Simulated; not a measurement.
The compound is MnS2 (1T sheet).

The cell holds 3 atoms: 1 Mn and 2 S. Cell: a = 2.984 Å, b = 2.984 Å, c = 29.382 Å, α = 90.0°, β = 90.0°, γ = 120.0°. Vacuum lies along c.

```xyz
3
Lattice="0.0000 2.1099 2.1099 2.1099 -2.1099 0.0000 16.9635 16.9635 -16.9635" Properties=species:S:1:pos:R:3
Mn    5.4244    5.4244   -5.4244
S     7.6509    5.5411   -5.5411
S     5.3078    5.3078   -3.1980
```

The structure was relaxed with LDA. The structure was generated from a model, not taken from a measurement. The runs that relaxed it are not among those shown. The program's search for lower electronic states was switched off, so nothing shows that the state found is the lowest. PAW set soft_2, made with PBE.

A constrained-RPA run (non-magnetic LDA; Mn d + anion p, bands v8 to c3, 6×6×1 mesh, medium accuracy) builds 11 functions on bands 11 eV wide, with 15.0 electrons in the window. The bare on-site interaction is 20.7 eV and the bare J 0.70 eV.

Estimate U, U′ and J.

On the Mn d shell, U = 8.58 eV (41 % of the bare value), U′ = 7.41 eV, J = 0.57 eV.

The parent state is non-magnetic and the interaction static (zero frequency); U depends on the window and the orbitals, so it belongs to this model alone. A window that holds the anion p bands defines a model with explicit ligands; its U belongs to that model and is not the U of DFT+U.

Measured cost: 7 min on 4 threads of Arm Neoverse V1, shared host (SCF and constrained RPA, LDA, MnS2, 3 atoms, k-mesh 12×12×1, cutoff 420 eV, screening k-mesh 6×6×1).

[Paths, hosts, dates, memory and timing lines, banners, echoed tables and standing remarks are left out of the program output.]

[Logs are printed without paths, hosts, clocks, repeated set-up lines and the standing remarks that a program may print on its own settings, such as how far it seeks lower states.]

[Runs of the session that timed out or met a known fault of the program may be left out.]

[Hosts, paths, dates, database ids (printed as entryN), source tags and the programs' standing remarks are cut or masked in the printed files.]
